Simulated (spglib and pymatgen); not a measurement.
The cell below is in an arbitrary setting: basis, origin, orientation and order of atoms are not standard.

```xyz
22
Lattice="4.9544 8.5813 -7.6041 9.9088 0.0000 0.0000 -9.9088 0.0000 -7.6041" Properties=species:S:1:pos:R:3 pbc="T T T"
Br    -1.8428     5.0783    -9.1721
Br     1.0519     0.0644    -1.5680
Br    -1.9368     1.6814    -7.7988
Br     1.0519     5.6767   -11.6010
Br    -0.9136     2.2722    -3.9968
Br    -1.8428     7.4565   -12.9741
Br    -5.8680     1.6814    -7.7988
Br     6.0064     3.8892    -5.3700
Br    10.9608     6.8582    -7.7988
Br     3.0176     2.2722    -3.9968
Br     3.9468     5.0783    -9.1721
Br     3.9468     7.4565   -12.9741
O      1.0520     3.4070    -7.0040
O      6.0064     0.5465    -3.2019
Sr    -3.9024     2.8238   -10.0462
Sr    -3.9024     0.5465    -5.5831
Sr     3.0241     7.9893   -10.0462
Sr     1.0519     1.1298    -6.2442
Sr     8.9887     4.5456    -6.2441
Sr     3.0241     4.5456    -6.2441
Sr     8.9887     7.9893   -10.0462
Sr     1.0520     3.4070    -9.3852
```

What is the symmetry of this crystal? Give space group, standard cell and sites.

Hexagonal, point group 6mm, Pearson symbol hP22; the primitive cell holds 22 atoms. Sites, in one of the equivalent choices of origin:

Space group P6₃mc (No. 186); a = b = 9.909 Å, c = 7.604 Å, α = β = 90.00°, γ = 120.00°

| atom | site | symmetry | x | y | z |
|---|---|---|---|---|---|
| Sr | 6c | .m. | 0.2006 | 0.4013 | 0.4979 |
| Sr | 2b | 3m. | 0.3333 | 0.6667 | 0.0848 |
| Br | 6c | .m. | 0.5344 | 0.0688 | 0.2934 |
| Br | 6c | .m. | 0.1386 | 0.2771 | 0.1128 |
| O | 2b | 3m. | 0.3333 | 0.6667 | 0.3980 |

Structure: Materials Project mp-556049, relaxed with DFT. By spglib and pymatgen, symprec 0.01 Å.
